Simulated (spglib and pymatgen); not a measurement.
Space group C2/m (No. 12); a = 7.377 Å, b = 12.383 Å, c = 7.314 Å, α = 90.00°, β = 93.41°, γ = 90.00°

```
atom  site  symmetry       x       y       z
----  ----  --------  ------  ------  ------
Cs      4i         m  0.1576  0.5000  0.3137
Cs      4g         2  0.0000  0.2436  0.0000
Rb      4h         2  0.5000  0.2803  0.5000
Fe      4i         m  0.1932  0.0000  0.1922
O       2a       2/m  0.0000  0.0000  0.0000
O       8j         1  0.2909  0.1331  0.2840
```

### Question
Compute the powder pattern for neutron radiation (λ = 1.5401 Å).

### Answer
Simulated powder pattern, neutron, λ = 1.5401 Å (kinematic, ideal powder, no thermal factors, coherent scattering alone; the 30 strongest lines at most, above 1 %, up to 2θ = 90°):

| 2θ (°) | d (Å) | I/Imax (%) | hkl |
|---|---|---|---|
| 18.05 | 4.908 | 100 | (-1 1 1) |
| 27.54 | 3.235 | 24 | (-1 1 2) |
| 27.91 | 3.193 | 27 | (131) |
| 28.16 | 3.165 | 50 | (220) |
| 28.35 | 3.145 | 58 | (022) |
| 28.81 | 3.096 | 23 | (040) |
| 30.16 | 2.959 | 25 | (-2 2 1) |
| 33.48 | 2.673 | 71 | (-2 0 2) |
| 35.48 | 2.527 | 31 | (132) |
| 35.61 | 2.519 | 44 | (202) |
| 37.93 | 2.370 | 19 | (240) |
| 38.64 | 2.328 | 21 | (-3 1 1) |
| 39.49 | 2.280 | 20 | (-2 4 1) |
| 40.42 | 2.229 | 23 | (241) |
| 45.49 | 1.992 | 26 | (-1 5 2) |
| 50.76 | 1.797 | 21 | (062) |
| 51.77 | 1.764 | 33 | (-3 1 3) |
| 54.10 | 1.693 | 20 | (421) |
| 54.58 | 1.679 | 33 | (-1 7 1) |
| 55.06 | 1.666 | 25 | (243) |
| 55.73 | 1.647 | 19 | (-1 3 4) |
| 57.18 | 1.609 | 20 | (134) |
| 59.67 | 1.548 | 43 | (080)+(352) |
| 60.42 | 1.530 | 35 | (441) |
| 63.01 | 1.474 | 20 | (-2 4 4) |
| 65.27 | 1.428 | 32 | (154) |
| 70.18 | 1.339 | 29 | (-2 8 2)+(461) |
| 70.36 | 1.337 | 18 | (-4 0 4) |
| 75.66 | 1.255 | 36 | (-3 7 3) |
| 85.68 | 1.132 | 19 | (046) |

The structure is the DFT-relaxed one (GGA, GGA+U or r2SCAN) of Materials Project entry mp-1213695. By spglib and pymatgen, symprec 0.01 Å.
